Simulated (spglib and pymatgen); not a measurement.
LaB₂Rh₂C in I4/mmm

```cif
data_C2B4La2Rh4
_chemical_formula_sum 'La2 B4 Rh4 C2'
_space_group_name_H-M_alt 'I4/mmm'
_space_group_IT_number 139
_space_group_name_Hall '-I 4 2'
_cell_length_a 3.90447
_cell_length_b 3.90447
_cell_length_c 10.35976
_cell_angle_alpha 90.000
_cell_angle_beta 90.000
_cell_angle_gamma 90.000
loop_
_atom_site_label
_atom_site_type_symbol
_atom_site_symmetry_multiplicity
_atom_site_Wyckoff_symbol
_atom_site_fract_x
_atom_site_fract_y
_atom_site_fract_z
_atom_site_occupancy
La1 La 2 a 0.00000 0.00000 0.00000 1
B1 B 4 e 0.00000 0.00000 0.35503 1
Rh1 Rh 4 d 0.00000 0.50000 0.25000 1
C1 C 2 b 0.00000 0.00000 0.50000 1
```

Task: Describe the stacking of atomic layers parallel to (001) and the surface mesh of an ideal cut.

Result: Surface mesh 3.904 Å × 3.904 Å, angle 90.0°, area 15.24 Å². The stacking repeats (up to a lateral shift) every 5.180 Å. Layers (atoms within 0.1 Å grouped), per mesh:

```json
[
 {"layer": "1", "height (Å)": "0.00", "atoms": "B", "gap to next (Å)": "1.09"},
 {"layer": "2", "height (Å)": "1.09", "atoms": "Rh2", "gap to next (Å)": "1.09"},
 {"layer": "3", "height (Å)": "2.18", "atoms": "B", "gap to next (Å)": "1.50"},
 {"layer": "4", "height (Å)": "3.68", "atoms": "C La", "gap to next (Å)": "1.50"}
]
```

Coordinates from mp-6794 of the Materials Project (computed, not measured). Analysis: spglib and pymatgen, 0.01 Å.
